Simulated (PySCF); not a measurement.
Gas-phase reaction: 3 BH2F + 2 O3 → 3 BF(OH)2

Energies from PySCF (xtb for GFN2), thermal terms from the rigid-rotor harmonic-oscillator model, ideal gas at 1 bar. † marks an energy on the PBE0/def2-TZVP geometry and frequencies; other levels use their own. MP2 and CCSD(T) freeze the core. All species are closed-shell singlets. BH2F, BF(OH)2: computed as isolated molecules; such fragments, hydroxides, amides, oligomers or adducts are transient or little studied in the gas. MP2 isn't extrapolated to the basis-set limit. CCSD(T) isn't extrapolated to the basis-set limit. Strong static correlation: O3. Warning, large T1 diagnostic: O3 (CCSD(T)/def2-SVP†, CCSD(T)/def2-TZVPP†).

```
level                ΔH°(298 K), kJ
-------------------  --------------
CCSD(T)/def2-SVP†             -2507
CCSD(T)/def2-TZVPP†             [?]
GFN2-xTB                        [?]
HF/def2-TZVP†                 -2833
MP2/def2-SVP†                 -2525
PBE/def2-SVP                  -2333
PBE0/def2-QZVP†               -2527
PBE0/def2-TZVP                -2502
r2SCAN/def2-TZVP†               [?]
ωB97M-V/def2-TZVP†              [?]
```

**Question.** Fill in the missing entries.

**Answer.** 
- CCSD(T)/def2-TZVPP†, ΔH°(298 K), kJ: -2508
- GFN2-xTB, ΔH°(298 K), kJ: -2152
- r2SCAN/def2-TZVP†, ΔH°(298 K), kJ: -2461
- ωB97M-V/def2-TZVP†, ΔH°(298 K), kJ: -2552
